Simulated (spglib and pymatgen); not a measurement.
Space group Pnma (No. 62); a = 10.6457 Å, b = 6.4079 Å, c = 5.0649 Å, α = β = γ = 90.00°

| atom | site | symmetry | x | y | z |
|---|---|---|---|---|---|
| Na | 4b | -1 | 0.0000 | 0.0000 | 0.5000 |
| Mn | 4c | .m. | 0.2170 | 0.2500 | 0.0162 |
| P | 4c | .m. | 0.1041 | 0.7500 | 0.0701 |
| O | 8d | 1 | 0.1719 | 0.5571 | 0.1998 |
| O | 4c | .m. | 0.0351 | 0.2500 | 0.8344 |
| O | 4c | .m. | 0.3874 | 0.2500 | 0.2659 |

Problem. Do the factor-group analysis of the Γ-point phonons.

Solution. Point group mmm, 28 atoms in the primitive cell, 84 modes. Γ = 11Ag + 7B1g + 11B2g + 7B3g + 10Au + 14B1u + 10B2u + 14B3u. Acoustic: B1u + B2u + B3u. IR active: 13B1u + 9B2u + 13B3u. Raman active: 11Ag + 7B1g + 11B2g + 7B3g. Silent: 10Au. (Labels as in phonopy's character tables, standard setting.)

Structure: Materials Project mp-775855, relaxed with DFT. Analysis: spglib and pymatgen, 0.01 Å.
